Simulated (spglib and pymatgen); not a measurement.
Simulated powder pattern, Fe Kα, λ = 1.93735 Å (kinematic, ideal powder, no thermal factors, no anomalous dispersion; the 14 strongest lines at most, above 1 %, up to 2θ = 90°):

```
2θ (°)  I/Imax (%)
------  ----------
19.06           29
20.73          100
28.30           27
34.35           26
38.68           63
44.28           41
46.66           12
48.62           11
50.84           42
55.86           13
60.23           13
62.17           14
67.24           14
72.07           11
```

Problem. To which candidate does the pattern belong?
A) SiO2, R-3, hexagonal axes (No. 148), a = b = 12.4918 Å, c = 7.1125 Å, α = β = 90.00°, γ = 120.00°
B) SrO10, P4/mcc (No. 124), a = b = 5.8498 Å, c = 10.7700 Å, α = β = γ = 90.00°
C) Sr3Li2, P4₂/mnm (No. 136), a = b = 9.8013 Å, c = 8.7811 Å, α = β = γ = 90.00°
D) Sr2Bi3, Pnna (No. 52), a = 15.6802 Å, b = 6.8693 Å, c = 6.6610 Å, α = β = γ = 90.00°

Solution. B, SrO10, P4/mcc (No. 124), a = b = 5.8498 Å, c = 10.7700 Å, α = β = γ = 90.00°

Other candidates: Sr2Bi3, DFT-relaxed, Materials Project mp-31150; Sr3Li2, DFT-relaxed, Materials Project mp-7507; SiO2, DFT-relaxed, Materials Project mp-559550.

The structure is the DFT-relaxed one (GGA, GGA+U or r2SCAN) of Materials Project entry mp-1179236. By spglib and pymatgen, symprec 0.01 Å.
